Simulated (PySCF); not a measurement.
FSi, SMILES [Si]F (connectivity only; charge and spin as stated), neutral, multiplicity 2.

Coordinates come from a PBE0-D3(BJ)/def2-TZVPD optimisation.

Computed with CAM-B3LYP/def2-TZVPD (PySCF).

The molecule is in vacuum.

Computed frontier levels, dipole moment:
```
Quantity                                                          Result
-----------------------------------------------  -----------------------
α spin, highest occupied and lowest empty level       -6.20 and -1.62 eV
β spin, highest occupied and lowest empty level      -10.86 and -1.43 eV
dipole moment                                                     0.93 D
⟨S²⟩                                             0.757 (pure state 0.75)
```
